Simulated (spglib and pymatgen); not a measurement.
Ho$_{2}$Si$_{5}$Rh$_{3}$ in Ibam

```cif
data_Ho8Rh12Si20
_chemical_formula_sum 'Ho8 Si20 Rh12'
_space_group_name_H-M_alt 'Ibam'
_space_group_IT_number 72
_space_group_name_Hall '-I 2 2c'
_cell_length_a 9.83654
_cell_length_b 11.54433
_cell_length_c 5.69527
_cell_angle_alpha 90.000
_cell_angle_beta 90.000
_cell_angle_gamma 90.000
loop_
_atom_site_label
_atom_site_type_symbol
_atom_site_symmetry_multiplicity
_atom_site_Wyckoff_symbol
_atom_site_fract_x
_atom_site_fract_y
_atom_site_fract_z
_atom_site_occupancy
Ho1 Ho 8 j 0.23087 0.13179 0.00000 1
Si1 Si 8 g 0.00000 0.27823 0.25000 1
Si2 Si 8 j 0.15727 0.39438 0.00000 1
Si3 Si 4 a 0.00000 0.00000 0.25000 1
Rh1 Rh 8 j 0.10997 0.14006 0.50000 1
Rh2 Rh 4 b 0.00000 0.50000 0.25000 1
```

Problem. Do the factor-group analysis of the Γ-point phonons.

Solution. Point group mmm, 20 atoms in the primitive cell, 60 modes. Γ = 7Ag + 10B1g + 6B2g + 7B3g + 4Au + 7B1u + 9B2u + 10B3u. Acoustic: B1u + B2u + B3u. IR active: 6B1u + 8B2u + 9B3u. Raman active: 7Ag + 10B1g + 6B2g + 7B3g. Silent: 4Au. (Labels as in phonopy's character tables, standard setting.)

Problem. Which tensor components does the point group allow?

Solution. 
```
Property                                                                                Value
------------------------  -------------------------------------------------------------------
Point group                                                                               mmm
Centre of inversion                                                                       yes
Chiral (Sohncke) group                                                                     no
Spontaneous polarisation                                                            forbidden
Dielectric tensor                                       3 independent; non-zero ε11, ε22, ε33
Piezoelectric tensor                                                                 all zero
Elastic tensor            9 independent; non-zero C11, C12, C13, C22, C23, C33, C44, C55, C66
```

(Cartesian frame: a along x, b in the xy plane; Voigt indices.)

The structure is the DFT-relaxed one (GGA, GGA+U or r2SCAN) of Materials Project entry mp-1212337. (spglib and pymatgen; tolerance 0.01 Å.)
